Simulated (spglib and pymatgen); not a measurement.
Simulated powder pattern, Cu Kα, λ = 1.54184 Å (kinematic, ideal powder, no thermal factors, no anomalous dispersion; the 14 strongest lines at most, above 1 %, up to 2θ = 90°):

```tsv
2θ (°)	I/Imax (%)
9.72	73
24.57	44
26.48	33
31.57	90
38.73	77
39.64	24
43.24	100
47.19	20
54.52	19
59.43	20
60.10	32
66.91	18
72.01	20
76.29	25
```

Task: To which candidate does the pattern belong?
A) GdAl3Ni2, P6/mmm (No. 191), a = b = 9.0222 Å, c = 4.0423 Å, α = β = 90.00°, γ = 120.00°
B) LuAl3Ni2, P6/mmm (No. 191), a = b = 8.8631 Å, c = 4.0225 Å, α = β = 90.00°, γ = 120.00°
C) TbAl3Ni2, P6/mmm (No. 191), a = b = 8.9790 Å, c = 4.0405 Å, α = β = 90.00°, γ = 120.00°
D) Gd(Al3Ni)3, R32, hexagonal axes (No. 155), a = b = 7.2473 Å, c = 27.2846 Å, α = β = 90.00°, γ = 120.00°

Result: D, Gd(Al3Ni)3, R32, hexagonal axes (No. 155), a = b = 7.2473 Å, c = 27.2846 Å, α = β = 90.00°, γ = 120.00°

Other candidates: LuAl3Ni2, DFT-relaxed, Materials Project mp-1189515; GdAl3Ni2, DFT-relaxed, Materials Project mp-1212604; TbAl3Ni2, DFT-relaxed, Materials Project mp-1208327.

Structure: Materials Project mp-568693, relaxed with DFT. (spglib and pymatgen; tolerance 0.01 Å.)
